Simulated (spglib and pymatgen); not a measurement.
## HfTi(PbO3)2 structure problem

```
HfTi(PbO3)2
1.0
   -2.85409     2.85409     4.21312
    2.85409    -2.85409     4.21312
    2.85409     2.85409    -4.21312
Hf Ti Pb O
1 1 2 6
Direct
  0.27046   0.27046   0.00000
  0.77056   0.77056   0.00000
  0.99452   0.49452   0.50000
  0.49452   0.99452   0.50000
  0.56152   0.56152   0.51180
  0.56152   0.04972   0.00000
  0.04972   0.04972   0.48820
  0.04972   0.56152   0.00000
  0.55241   0.55241   0.00000
  0.03902   0.03902   0.00000
```

Q: Compute the reciprocal basis b1, b2, b3 (a_i·b_j = 2π δ_ij).

A: rows in 1/Å:
```
0.0000  1.1007  0.7457
1.1007  0.0000  0.7457
1.1007  1.1007  0.0000
```

Zone volume 1.807 Å⁻³.

Q: How many irreducible k-points remain of a Γ-centred 6×6×6 mesh, with time reversal?

A: 30 of 216.

Q: Give a standard band path and its points in this reciprocal basis.

A: One answer among several that fit: the path of Hinuma et al. (seekpath, lattice type tI2): Γ–X, X–P, P–N, N–Γ, Γ–M, M–S, S_0–Γ, X–R, G–M.

```json
[
 {"point": "Γ", "k1": "0.0000", "k2": "0.0000", "k3": "0.0000"},
 {"point": "X", "k1": "0.0000", "k2": "0.0000", "k3": "0.5000"},
 {"point": "P", "k1": "0.2500", "k2": "0.2500", "k3": "0.2500"},
 {"point": "N", "k1": "0.0000", "k2": "0.5000", "k3": "0.0000"},
 {"point": "M", "k1": "0.5000", "k2": "0.5000", "k3": "-0.5000"},
 {"point": "S", "k1": "0.3647", "k2": "0.6353", "k3": "-0.3647"},
 {"point": "S_0", "k1": "-0.3647", "k2": "0.3647", "k3": "0.3647"},
 {"point": "R", "k1": "-0.2295", "k2": "0.2295", "k3": "0.5000"},
 {"point": "G", "k1": "0.5000", "k2": "0.5000", "k3": "-0.2295"}
]
```

The structure is the DFT-relaxed one (GGA, GGA+U or r2SCAN) of Materials Project entry mp-1224442. By spglib and pymatgen, symprec 0.01 Å.
